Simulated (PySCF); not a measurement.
Gas-phase reaction: B2O3 + 3 H2O → 2 B(OH)3

Computed with PySCF and rigid-rotor harmonic-oscillator thermochemistry at 1 bar. † marks an energy on the PBE0/def2-TZVP geometry and frequencies; other levels use their own. MP2 and CCSD(T) freeze the core. 6-31G* has spherical d functions here. All species are closed-shell singlets. B3LYP is the form with VWN-RPA correlation. MP2 isn't extrapolated to the basis-set limit. CCSD(T) isn't extrapolated to the basis-set limit.

```json
[
 {"level": "B3LYP/6-31G*", "ΔH°(298 K), kJ": "-469"},
 {"level": "B3LYP/def2-TZVP†", "ΔH°(298 K), kJ": "-438"},
 {"level": "CCSD(T)/def2-TZVPP†", "ΔH°(298 K), kJ": "-458"},
 {"level": "M06-2X/def2-TZVP†", "ΔH°(298 K), kJ": "-493"},
 {"level": "MP2/def2-SVP†", "ΔH°(298 K), kJ": "[?]"},
 {"level": "PBE0/def2-TZVP", "ΔH°(298 K), kJ": "[?]"},
 {"level": "LDA/def2-TZVP†", "ΔH°(298 K), kJ": "[?]"},
 {"level": "ωB97M-V/def2-TZVP†", "ΔH°(298 K), kJ": "-474"},
 {"level": "ωB97X-V/def2-TZVP†", "ΔH°(298 K), kJ": "[?]"}
]
```

Task: Fill in the missing entries.

Result: 
- MP2/def2-SVP†, ΔH°(298 K), kJ: -469
- PBE0/def2-TZVP, ΔH°(298 K), kJ: -481
- LDA/def2-TZVP†, ΔH°(298 K), kJ: -543
- ωB97X-V/def2-TZVP†, ΔH°(298 K), kJ: -482
